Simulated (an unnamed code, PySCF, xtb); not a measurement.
Process, species as SMILES: Cl[Si](Cl)(Cl)[CH2][Ge]([Cl])([Cl])[Cl] + 8 [H][H] (H2) -> C (CH4) + 6 Cl (HCl) + [GeH4] (GeH4) + [SiH4] (SiH4)
Geometries: B3LYP-D3(BJ)/def2-TZVP minima from the unnamed code, one conformer each, not searched for the lowest. Frequencies are from the unnamed code or PySCF.

Property: energy of full hydrogenation (enthalpy at 298 K, with B3LYP-D3(BJ) rigid-rotor harmonic-oscillator terms), in kJ/mol. Correlated levels leave the core frozen unless marked. Spin-orbit coupling is left out. The frozen core is the preceding noble-gas configuration, with the filled d and f shells of earlier blocks. No relativistic terms. CBS(X,Y): correlation extrapolated as X^-3; Hartree-Fock from the larger set. [CCSD(T)-MP2]/basis is that difference in the basis named.

```json
[
 {"level": "GFN1-xTB", "program": "xtb", "energy of full hydrogenation (kJ/mol)": "267.7"},
 {"level": "B3LYP-D3(BJ)/def2-TZVPD", "program": "unnamed code + dftd3", "energy of full hydrogenation (kJ/mol)": "402.3"},
 {"level": "PBE0/6-31G*", "program": "unnamed code", "energy of full hydrogenation (kJ/mol)": "390.5"},
 {"level": "PBE0-D4/def2-TZVPD", "program": "unnamed code + dftd4", "energy of full hydrogenation (kJ/mol)": "___"},
 {"level": "BHLYP-D3(BJ)/def2-TZVPD", "program": "unnamed code + dftd3", "energy of full hydrogenation (kJ/mol)": "___"},
 {"level": "CAM-B3LYP-D3(BJ)/def2-TZVPD", "program": "unnamed code + dftd3", "energy of full hydrogenation (kJ/mol)": "360.0"},
 {"level": "CAM-B3LYP-D4/def2-TZVPD", "program": "unnamed code + dftd4", "energy of full hydrogenation (kJ/mol)": "361.5"},
 {"level": "SCS-MP2/6-31G*", "program": "unnamed code", "energy of full hydrogenation (kJ/mol)": "502.0"},
 {"level": "CCSD/def2-SVP", "program": "unnamed code", "energy of full hydrogenation (kJ/mol)": "288.1"},
 {"level": "RI-MP2/CBS(def2-TZVPPD,def2-QZVPPD)+[CCSD(T)-MP2]/def2-TZVPPD", "program": "unnamed code", "energy of full hydrogenation (kJ/mol)": "___"}
]
```

Q: Fill in the missing entries.

A: 
- PBE0-D4/def2-TZVPD, energy of full hydrogenation (kJ/mol): 398.2
- BHLYP-D3(BJ)/def2-TZVPD, energy of full hydrogenation (kJ/mol): 386.7
- RI-MP2/CBS(def2-TZVPPD,def2-QZVPPD)+[CCSD(T)-MP2]/def2-TZVPPD, energy of full hydrogenation (kJ/mol): 417.1
